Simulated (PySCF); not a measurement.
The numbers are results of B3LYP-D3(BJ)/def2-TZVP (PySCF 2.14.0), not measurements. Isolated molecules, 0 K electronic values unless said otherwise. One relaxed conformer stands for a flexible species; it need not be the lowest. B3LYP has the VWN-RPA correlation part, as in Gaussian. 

Reference species (SMILES): `OC1(C=C1)O` (H–O–C–O torsion -53°, O–C–O–H torsion -53°) (neutral, multiplicity 1).

| Property | Result |
|---|---|
| LUMO | -0.33 eV |
| HOMO–LUMO gap | 6.78 eV |

Changed species: `O=C/C=C/O` (O–C–C–C torsion 0°, C–C–O–H torsion 0°).

Q: Give the shifts of the LUMO and HOMO–LUMO gap.

A: the LUMO falls by 1.44 eV, to -1.77 eV; the HOMO–LUMO gap decreases by 1.48 eV, to 5.30 eV.
